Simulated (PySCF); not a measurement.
Gas-phase reaction: 2 GeH2 + C4H10 (n-butane) ⇌ 2 CH3GeH3 + C2H2 (acetylene)

Method: PySCF energies plus ideal-gas RRHO corrections (1 bar). S°(298 K) at PBE0/def2-TZVP differs from the NASA 1993 table for C4H10 (n-butane) (-9 J/mol/K); whether the harmonic model or the table's entry is off was not settled. † marks an energy on the PBE0/def2-TZVP geometry and frequencies; other levels use their own. 6-31G* has spherical d functions here. All species are closed-shell singlets. B3LYP is the form with VWN-RPA correlation. Ge: all electrons, no relativistic terms. GeH2: computed as isolated molecules; such fragments, hydroxides, amides, oligomers or adducts are transient or little studied in the gas. The harmonic model lacks anharmonicity and excited electronic states, which grow with temperature; levels with a mode under 35 cm⁻¹ are left out. Internal rotation in C4H10 (n-butane), CH3GeH3 is treated as a harmonic vibration of one conformer, which makes the entropy rough.

ΔH° and ΔS° at 298 K: B3LYP/6-31G* 3 kJ, 0 J/K; BLYP/def2-TZVP† -54 kJ, -2 J/K; M06-2X/def2-TZVP† -64 kJ, -2 J/K.

### Question
With the heat capacities included, give log10 K (1 bar) at 500, 1400, 1600, 1800, 2500 K from B3LYP/6-31G*, BLYP/def2-TZVP†, M06-2X/def2-TZVP†.

### Answer
| T (K) | B3LYP/6-31G* | BLYP/def2-TZVP† | M06-2X/def2-TZVP† |
|---|---|---|---|
| 500 | -0.2 | 5.7 | 6.7 |
| 1400 | 0.8 | 2.8 | 3.1 |
| 1600 | 0.9 | 2.6 | 2.9 |
| 1800 | 1.0 | 2.5 | 2.8 |
| 2500 | 1.3 | 2.2 | 2.5 |
